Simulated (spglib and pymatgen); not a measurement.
Simulated powder pattern, Co Kα, λ = 1.79026 Å (kinematic, ideal powder, no thermal factors, no anomalous dispersion; the 14 strongest lines at most, above 1 %, up to 2θ = 90°):

| 2θ (°) | I/Imax (%) |
|---|---|
| 14.44 | 3.4 |
| 33.29 | 100 |
| 42.17 | 57 |
| 44.28 | 13 |
| 52.96 | 51 |
| 54.32 | 25 |
| 64.01 | 16 |
| 68.76 | 8.4 |
| 69.91 | 13 |
| 71.45 | 19 |
| 79.30 | 8.5 |
| 84.42 | 5.1 |
| 85.51 | 6.9 |
| 87.68 | 14 |

### Question
Pick the candidate that matches the pattern.
A. Eu2Mn5Al12, R-3m, hexagonal axes (No. 166), a = b = 9.0993 Å, c = 13.1083 Å, α = β = 90.00°, γ = 120.00°
B. Eu(MnAs)2, P-3m1 (No. 164), a = b = 4.0148 Å, c = 7.1247 Å, α = β = 90.00°, γ = 120.00°
C. Sr(MnAs)2, P-3m1 (No. 164), a = b = 4.0763 Å, c = 7.3515 Å, α = β = 90.00°, γ = 120.00°
D. Ca(MnAs)2, P-3m1 (No. 164), a = b = 4.0003 Å, c = 6.9955 Å, α = β = 90.00°, γ = 120.00°

### Answer
B, Eu(MnAs)2, P-3m1 (No. 164), a = b = 4.0148 Å, c = 7.1247 Å, α = β = 90.00°, γ = 120.00°

Other candidates: Sr(MnAs)2, DFT-relaxed, Materials Project mp-4343; Eu2Mn5Al12, DFT-relaxed, Materials Project mp-1181563; Ca(MnAs)2, DFT-relaxed, Materials Project mp-5498.

Coordinates from mp-20128 of the Materials Project (computed, not measured). By spglib and pymatgen, symprec 0.01 Å.
